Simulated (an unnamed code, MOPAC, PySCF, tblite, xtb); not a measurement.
System: CH₃, doublet: map of symmetric stretch and umbrella angle. Scanned: C-H bond length and angle between the C-H bonds and the threefold axis (90 = planar).

- GFN2-xTB, 300 K electronic temperature (tblite)
- UHF/def2-TZVP (PySCF)
- B3LYP = unrestricted B3LYP/def2-TZVP (PySCF 2.14.0)
- CAM-B3LYP = unrestricted CAM-B3LYP/def2-TZVP in PySCF
- UHF/aug-cc-pVTZ (unnamed code)
- MP2/aug-cc-pVTZ = MP2 on UHF/aug-cc-pVTZ, frozen core (unnamed code)
- CCSD/aug-cc-pVTZ = CCSD on UHF/aug-cc-pVTZ, frozen core run with the unnamed code
- CCSD(T)/aug-cc-pVTZ = CCSD(T) on UHF/aug-cc-pVTZ, frozen core (unnamed code)
- CASSCF(7,7)/cc-pVTZ (unnamed code)
- MRCISD+Q/cc-pVTZ = FIC MRCISD+Q on CASSCF(7,7)/cc-pVTZ, frozen core run with the unnamed code
- CCSDT/cc-pVDZ = CCSDT on UHF/cc-pVDZ, frozen core (unnamed code)
- CCSDT(Q)/cc-pVDZ = CCSDT(Q) on UHF/cc-pVDZ, frozen core run with the unnamed code
- UKS-PBE/aug-cc-pVTZ = unnamed code with unrestricted PBE/aug-cc-pVTZ
- PM3, unrestricted, heats of formation (MOPAC)
- PM7, unrestricted, heats of formation (MOPAC)
- GFN1-xTB (xtb)
- UKS-B3LYP/6-31G* = unrestricted B3LYP/6-31G*, spherical d run with PySCF
- UKS-M06-2X/6-31G* = unrestricted M06-2X/6-31G*, spherical d run with PySCF
- UKS-BP86/6-31G* = unrestricted BP86/6-31G*, spherical d (PySCF)
- UHF/STO-3G = unrestricted Hartree-Fock/STO-3G run with PySCF

Energies in kcal/mol at chosen points (x: C-H bond length (Å); y: angle between the C-H bonds and the threefold axis (90 = planar) (°)), relative to x = 1.06, y = 95.20:

```
method               (1.35, 99.20)  (1.31, 90)  (1.35, 130)  (1.31, 95.20)  (0.95, 103.20)  (1.21, 90)  (1.21, 103.20)
-------------------  -------------  ----------  -----------  -------------  --------------  ----------  --------------
GFN2-xTB                      56.6        45.8         88.1           45.4            26.8        18.9            19.0
UHF                           63.2        50.0        106.2           49.7            28.4        19.7            20.0
B3LYP                         55.2        43.2         93.4           43.0            30.0        16.0            17.0
CAM-B3LYP                     56.6        44.2         95.6           44.1            30.0        16.4            17.5
UHF/aug-cc-pVTZ               63.4        50.3        106.2           49.9            28.0        19.8            20.2
MP2/aug-cc-pVTZ               59.4        47.0         95.6           46.6            29.0        18.0            18.5
CCSD/aug-cc-pVTZ              56.2        44.1         93.3           43.8            29.7        16.5            17.3
CCSD(T)/aug-cc-pVTZ           54.9        43.0         91.1           42.8            30.1        15.9            16.7
CASSCF(7,7)/cc-pVTZ           46.6        36.0         82.5           35.7            32.5        11.7            12.1
MRCISD+Q/cc-pVTZ              55.5        43.6         91.7           43.3            29.8        16.3            17.0
CCSDT/cc-pVDZ                 48.6        37.2         85.5           36.9            36.8        11.5            12.1
CCSDT(Q)/cc-pVDZ              48.5        37.2         85.4           36.9            36.8        11.4            12.0
UKS-PBE/aug-cc-pVTZ           50.3        38.8         86.3           38.7            31.8        13.3            14.4
PM3                           58.1        44.8         99.0           45.0            29.6        17.8            20.4
PM7                           66.6        50.7        110.1           51.0            18.3        19.9            23.7
GFN1-xTB                      57.4        45.5         87.1           45.2            28.0        17.7            17.5
UKS-B3LYP/6-31G*              54.3        42.5         93.1           42.2            31.8        15.3            15.8
UKS-M06-2X/6-31G*             57.1        45.2         94.3           44.7            30.7        16.7            16.7
UKS-BP86/6-31G*               48.6        37.4         85.7           37.2            34.1        12.1            12.9
UHF/STO-3G                    77.1        60.5        130.0           59.9            35.5        22.4            21.2
```
